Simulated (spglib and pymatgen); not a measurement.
Space group Pm-3m (No. 221); a = b = c = 4.1870 Å, α = β = γ = 90.00°

```
atom  site  symmetry       x       y       z
----  ----  --------  ------  ------  ------
In      1a      m-3m  0.0000  0.0000  0.0000
Ag      3c    4/mm.m  0.0000  0.5000  0.5000
```

Task: Do the factor-group analysis of the Γ-point phonons.

Result: Point group m-3m, 4 atoms in the primitive cell, 12 modes. Γ = 3T1u + T2u. Acoustic: T1u. IR active: 2T1u. Raman active: none. Silent: T2u. (Labels as in phonopy's character tables, standard setting.)

Task: Which tensor components does the point group allow?

Result: 
```
Item                                                                                    Value
------------------------  -------------------------------------------------------------------
Point group                                                                              m-3m
Centre of inversion                                                                       yes
Chiral (Sohncke) group                                                                     no
Spontaneous polarisation                                                            forbidden
Dielectric tensor                                       1 independent; non-zero ε11, ε22, ε33
Piezoelectric tensor                                                                 all zero
Elastic tensor            3 independent; non-zero C11, C12, C13, C22, C23, C33, C44, C55, C66
```

(Cartesian frame: a along x, b in the xy plane; Voigt indices.)

The structure is the DFT-relaxed one (GGA, GGA+U or r2SCAN) of Materials Project entry mp-30343. Worked out with spglib and pymatgen to 0.01 Å.
